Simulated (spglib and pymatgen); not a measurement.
Ba(LuTe₂)₂ structure problem

This cell was written in a non-standard basis with a shifted origin.

```cif
data_Ba4Lu8Te16
_chemical_formula_sum 'Ba4 Lu8 Te16'
_space_group_name_H-M_alt 'P 1'
_space_group_IT_number 1
_cell_length_a 4.41602
_cell_length_b 21.07063
_cell_length_c 14.36793
_cell_angle_alpha 128.132
_cell_angle_beta 72.100
_cell_angle_gamma 90.000
loop_
_space_group_symop_operation_xyz
  'x, y, z'
loop_
_atom_site_label
_atom_site_type_symbol
_atom_site_fract_x
_atom_site_fract_y
_atom_site_fract_z
_atom_site_occupancy
Ba1 Ba 0.76810 0.74147 0.00953 1
Ba2 Ba 0.79082 0.24147 0.48681 1
Ba3 Ba 0.12988 0.40241 0.14775 1
Ba4 Ba 0.10716 0.90241 0.67047 1
Lu1 Lu 0.02088 0.66887 0.25675 1
Lu2 Lu 0.21474 0.97501 0.06289 1
Lu3 Lu 0.68324 0.16887 0.09439 1
Lu4 Lu 0.87710 0.47501 0.90053 1
Lu5 Lu 0.53113 0.18216 0.74650 1
Lu6 Lu 0.14641 0.68216 0.63122 1
Lu7 Lu 0.36685 0.96172 0.41078 1
Lu8 Lu 0.75157 0.46172 0.52606 1
Te1 Te 0.60253 0.54471 0.17510 1
Te2 Te 0.53567 0.64659 0.74196 1
Te3 Te 0.01111 0.28766 0.26652 1
Te4 Te 0.05819 0.91657 0.21944 1
Te5 Te 0.83979 0.22731 0.93784 1
Te6 Te 0.54807 0.09917 0.22956 1
Te7 Te 0.74745 0.72731 0.53018 1
Te8 Te 0.44255 0.35622 0.83508 1
Te9 Te 0.15053 0.41657 0.62710 1
Te10 Te 0.29545 0.59917 0.98218 1
Te11 Te 0.36231 0.49729 0.41532 1
Te12 Te 0.45543 0.78766 0.32220 1
Te13 Te 0.21301 0.14659 0.56462 1
Te14 Te 0.88687 0.85622 0.89076 1
Te15 Te 0.68497 0.99729 0.59266 1
Te16 Te 0.34991 0.04471 0.92772 1
```

**Question.** Find the space group, the conventional cell and the occupied Wyckoff positions.

**Answer.** Orthorhombic, point group mmm, Pearson symbol oP28; the primitive cell holds 28 atoms. Sites, in one of the equivalent choices of origin:

Space group Pnma (No. 62); a = 13.672 Å, b = 4.416 Å, c = 16.032 Å, α = β = γ = 90.00°

```csv
atom,site,symmetry,x,y,z
Ba,4c,.m.,0.2386,0.2500,0.6695
Lu,4c,.m.,0.0812,0.2500,0.4031
Lu,4c,.m.,0.0576,0.2500,0.8898
Te,4c,.m.,0.0887,0.2500,0.0746
Te,4c,.m.,0.2962,0.2500,0.3446
Te,4c,.m.,0.3763,0.2500,0.0272
Te,4c,.m.,0.0278,0.7500,0.2843
```

The structure is the DFT-relaxed one (GGA, GGA+U or r2SCAN) of Materials Project entry mp-1192634. Analysis: spglib and pymatgen, 0.01 Å.
